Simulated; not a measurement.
Band structure of Al₂Pd (P1, 6 atoms in the cell).

```
Al2Pd
1.0
    0.00000     3.66951     3.66951
    3.66951     0.00000     3.66951
    3.66951     3.66951     0.00000
Al Pd
4 2
Direct
  0.12479   0.11558   0.13352
  0.61526   0.12930   0.12068
  0.12548   0.62297   0.12110
  0.13225   0.13908   0.61906
  0.75582   0.73760   0.75312
  0.49640   0.50547   0.50252
```

Method: PBEsol, harder PAW files (source: dft) made with PBE (plane waves).

Settings: basis.ecutwfc = 900 eV; kpoints.mp_grid.grid = 5 5 5; hamiltonian.xc = pbesol; hamiltonian.pseudopotentials = {kind: paw, source: dft}; scf.occupations.method = cold; scf.occupations.width = 0.272 eV; kpoints.band_path.npoints = 10.

The starting cell was generated: these elements placed on a structure prototype, without a prior relaxation; it need not be a known phase or ordering of this composition. Its atoms were displaced at random. Spin polarisation is off.

Levels in eV from the Fermi level, bands 37 to 44:
```
point     37     38     39     40     41    42    43    44
-----  -----  -----  -----  -----  -----  ----  ----  ----
Γ      -0.95  -0.58  -0.54  -0.44  -0.07  0.03  0.05  2.08
X      -2.47  -2.44  -1.70  -1.62   2.63  2.74  3.39  3.45
W      -2.52  -2.49  -1.03  -0.94   0.95  1.04  3.56  3.59
K      -2.45  -2.33  -1.64  -0.66   1.56  1.90  2.18  2.59
L      -2.02  -1.28  -1.20  -0.30  -0.26  0.69  1.97  3.26
U      -2.42  -2.32  -1.64  -0.70   1.58  1.88  2.16  2.63
```

Bands cross the Fermi level along this path, so the cell is metallic at this level.

Keys are those of the program.
